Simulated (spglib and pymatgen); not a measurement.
## PrTl in Pm-3m

```cif
data_PrTl
_chemical_formula_sum 'Pr1 Tl1'
_space_group_name_H-M_alt 'Pm-3m'
_space_group_IT_number 221
_space_group_name_Hall '-P 4 2 3'
_cell_length_a 3.91563
_cell_length_b 3.91563
_cell_length_c 3.91563
_cell_angle_alpha 90.000
_cell_angle_beta 90.000
_cell_angle_gamma 90.000
loop_
_atom_site_label
_atom_site_type_symbol
_atom_site_symmetry_multiplicity
_atom_site_Wyckoff_symbol
_atom_site_fract_x
_atom_site_fract_y
_atom_site_fract_z
_atom_site_occupancy
Pr1 Pr 1 a 0.00000 0.00000 0.00000 1
Tl1 Tl 1 b 0.50000 0.50000 0.50000 1
```

Problem. Do the factor-group analysis of the Γ-point phonons.

Solution. Point group m-3m, 2 atoms in the primitive cell, 6 modes. Γ = 2T1u. Acoustic: T1u. IR active: T1u. Raman active: none. Silent: none. (Labels as in phonopy's character tables, standard setting.)

Problem. Which tensor components does the point group allow?

Solution. 
- Point group: m-3m
- Centre of inversion: yes
- Chiral (Sohncke) group: no
- Spontaneous polarisation: forbidden
- Dielectric tensor: 1 independent; non-zero ε11, ε22, ε33
- Piezoelectric tensor: all zero
- Elastic tensor: 3 independent; non-zero C11, C12, C13, C22, C23, C33, C44, C55, C66

(Cartesian frame: a along x, b in the xy plane; Voigt indices.)

The structure is the DFT-relaxed one (GGA, GGA+U or r2SCAN) of Materials Project entry mp-12599. Worked out with spglib and pymatgen to 0.01 Å.
